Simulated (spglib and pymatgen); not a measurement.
**NaHoCl₄ structure problem**

Space group P-1 (No. 2); a = 6.581 Å, b = 6.680 Å, c = 6.939 Å, α = 89.27°, β = 87.99°, γ = 78.77°

```json
[
 {"atom": "Na", "site": "2i", "symmetry": "1", "x": "0.2314", "y": "0.1962", "z": "0.5346"},
 {"atom": "Ho", "site": "2i", "symmetry": "1", "x": "0.7894", "y": "0.3002", "z": "0.0542"},
 {"atom": "Cl", "site": "2i", "symmetry": "1", "x": "0.6100", "y": "0.2073", "z": "0.3670"},
 {"atom": "Cl", "site": "2i", "symmetry": "1", "x": "0.0982", "y": "0.0018", "z": "0.2060"},
 {"atom": "Cl", "site": "2i", "symmetry": "1", "x": "0.0474", "y": "0.5022", "z": "0.2439"},
 {"atom": "Cl", "site": "2i", "symmetry": "1", "x": "0.5659", "y": "0.6876", "z": "0.1198"}
]
```

Problem. With the formal charges Na +1, Ho +3, Cl -1, give the electrostatic site potentials and the Ewald energy per formula unit.

Solution. Ewald energy -56.88 eV per NaHoCl4 (-5488 kJ/mol). Potentials: Na (2i) -10.64 V, Ho (2i) -21.74 V, Cl (2i at 0.610, 0.207, 0.367) 8.07 V, Cl (2i at 0.098, 0.002, 0.206) 9.77 V, Cl (2i at 0.047, 0.502, 0.244) 10.14 V, Cl (2i at 0.566, 0.688, 0.120) 9.91 V (zero of potential: the cell average). This is the point-charge term alone, without repulsion, polarisation or covalency.

The structure is the DFT-relaxed one (GGA, GGA+U or r2SCAN) of Materials Project entry mp-1209968. (spglib and pymatgen; tolerance 0.01 Å.)
